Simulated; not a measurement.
A self-consistent single point of Fe (Im-3m, 1 atom in the cell) with the unnamed code.

Computed with LDA (PW92), default PAW files made with PBE (plane waves; the unnamed code).

```yaml
crystal:
  lattice:
    - [-1.41005, 1.41005, 1.41005]
    - [1.41005, -1.41005, 1.41005]
    - [1.41005, 1.41005, -1.41005]
  atoms:
    - { symbol: Fe, position: [0.00000, 0.00000, 0.00000], spin: 4.0 }
```
(The spins are starting values, not results.)

Reference input (self-consistent single point, DFT, LDA (PW92), plane waves, default PAW files made with PBE): basis.ecutwfc = 420 eV; kpoints.mp_grid.grid = 16 16 16; hamiltonian.xc = lda; hamiltonian.pseudopotentials = {kind: paw} (the program's default PAW files); magnetization.spin_polarized = true; scf.occupations.method = cold; scf.occupations.width = 0.136 eV. This run's input differs from it in these lines:

Input for the unnamed code:
```diff
@@ -18,3 +18,3 @@
 scf:
-  occupations: { method: cold, width: 0.136 }
+  occupations: { method: methfessel_paxton, width: 0.05 }
 output:
```

The program printed (abridged):

```
SCF iter   1: F=—  HF=-4420.664777 eV  |F-HF|=—  |Δ(HF+E_count)|=         —  Δρ=2.74e-1 (↑2.74e-1 ↓1.29e-1)  dr2=2.05e0  dr2_m=3.99e0  M=2.037 μB ∫|m|=2.048 μB  β_m=0.30  ethr=3.10e-3  ⟨swp⟩=4.9  Hψ=19336  notcnv=0
Mixer restart at iter 1: flushing history
all-band conjugate gradients solve this SCF's bands
preconditioner: auto → none
   [... lines left out ...]
SCF iter  11: F=—  HF=-4419.895599 eV  |F-HF|=—  |Δ(HF+E_count)|=   1.22e-6  S|Δr|=    0.00e0  Δρ=5.65e-5 (↑5.65e-5 ↓1.03e-5)  dr2=2.66e-7  dr2_m=7.12e-8  M=2.119 μB ∫|m|=2.176 μB  β_m=0.80  ethr=6.70e-9  ⟨swp⟩=2.5  Hψ=5669  notcnv=0  defer=372
SCF iter  12: F=-4419.895599 eV  HF=-4419.895599 eV  |F-HF|=5.19e-9  |Δ(HF+E_count)|=   5.43e-8  S|Δr|=    0.00e0  Δρ=8.09e-6 (↑8.09e-6 ↓1.13e-6)  dr2=5.36e-9  dr2_m=1.49e-9  M=2.119 μB ∫|m|=2.176 μB  ethr=6.25e-10  ⟨swp⟩=7.1  Hψ=16432  notcnv=0
SCF 1 converged in 12 iterations: F = -4419.895599 eV  dr2 = 5.36e-9
Stability not checked (fill_not_monotonic)
Magnetization: 2.1194 μB (9.0597 up, 6.9403 down)
Absolute magnetization: 2.1762 μB (∫|ρ↑−ρ↓|, with the PAW one-centre terms)
Spin contamination: 0.0221 ħ² per cell (⟨S²⟩ above its minimum at these occupations)
Per-site moments (μB) at R_I (Å): [(2.1285201593312517, 1.00743763108728)]
Free energy (F): -4419.895599 eV
Internal energy: -4419.895561 eV  (E = F + TS)
E sigma→0 (E₀):  -4419.895589 eV
Entropy (-TS):   -0.000038 eV (-0.038 meV/atom)
Fermi energy:    18.469463 eV
--- Forces (eV/Å), atoms counted from 1 ---
  atom   1  Fe     0.00000000     0.00000000     0.00000000
--- Stress (GPa, compression-positive) ---
      -15.808654      -0.000000       0.000000
        0.000000     -15.808654      -0.000000
        0.000000      -0.000000     -15.808654
  P = ⅓ Tr σ = -15.8087 GPa (-158.087 kbar)
  The stress holds the Pulay correction. Without it, at fixed plane waves, as pw.x and ABINIT print it: P = -15.9911 GPa
```

The run converged in 12 iterations. Against the reference run the free energy hardly moves (within 1 meV/atom), the pressure goes from -15.96 to -15.81 GPa and the size of the net moment hardly changes (2.11 to 2.12 μB/atom).

The starting cell comes from a database of computed structures (which also holds hypothetical and non-ambient phases and stackings), without a prior relaxation at this level. Its lattice was rescaled by a random factor within 2.5 % of one. With one magnetic atom in the cell only a parallel order is possible. With a pressure of about -16 GPa the cell is away from its equilibrium volume at this level. The unnamed code's pressure includes its estimate of the finite-basis (Pulay) stress.
